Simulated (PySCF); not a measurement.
Gas-phase reaction: 4 NH3 + 3 C2H2 (acetylene) = 2 N2 + 3 C2H6

Energies from PySCF, thermal terms from the rigid-rotor harmonic-oscillator model, ideal gas at 1 bar. Table values come from the NASA 1993 polynomials. † marks an energy on the PBE0/def2-TZVP geometry and frequencies; other levels use their own. 6-31G* has spherical d functions here. All species are closed-shell singlets. B3LYP is the form with VWN-RPA correlation. For this reaction the table lies outside the span of B3LYP, CCSD(T), M06-2X, MP2, PBE0, r2SCAN, ωB97M-V, ωB97X-V in their largest bases here; which side is off was not settled.

Levels: a) HF/6-31G*; b) PBE/def2-TZVP†; c) PBE/def2-SVP; d) HF/def2-TZVP†; e) B3LYP/6-31G*.

Question: Order the levels by the distance of their ΔH°(298 K) from the table for this reaction, closest first.

Answer: b (-38 kJ), d (-89 kJ), c (-134 kJ), e (-189 kJ), a (-232 kJ)

The table gives -752 kJ. The order holds for this reaction alone, and for the 1993 entries, some of which have been revised since.
